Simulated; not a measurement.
Species: H4Si2, SMILES `[SiH2]=[SiH2]` (charge 0, multiplicity 1).

Question: Give a relaxed geometry from the program with B3LYP-D3(BJ)/def2-TZVP.

Answer: the end point of this relaxation (outside a Z-matrix the atoms follow the SMILES, hydrogens last).
Z-matrix (Å, degrees):
```
Si
H 1 1.4789
H 1 1.4789 2 112.47
Si 1 2.1599 2 119.18 3 -146.66
H 4 1.4789 1 119.18 2 -180.00
H 4 1.4789 5 112.47 1 -146.65
```
